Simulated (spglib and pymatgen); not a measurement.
CrGa: one structure

CrGa: trigonal, a = 12.7124 Å, b = 12.7124 Å, c = 7.8417 Å, α = 90.00°, β = 90.00°, γ = 120.00°.

Problem. Give the spacings of the planes (322) and (1 2 -2) and the angle between them.

Solution. d(322) = 2.123 Å, d(1 2 -2) = 2.854 Å, angle between normals 81.0°; both lie in the zone [-2 2 1].

Problem. Compute d for (-2 1 1) and (-2 3 1) and their interplanar angle.

Solution. d(-2 1 1) = 4.938 Å, d(-2 3 1) = 3.676 Å, angle between normals 41.9°; both lie in the zone [-1 0 -2].

Problem. Compute d for (1 2 -1) and (3 2 -1) and their interplanar angle.

Solution. d(1 2 -1) = 3.676 Å, d(3 2 -1) = 2.404 Å, angle between normals 19.0°; both lie in the zone [0 -1 -2].

The structure is the DFT-relaxed one (GGA, GGA+U or r2SCAN) of Materials Project entry mp-1182452. (spglib and pymatgen; tolerance 0.01 Å.)
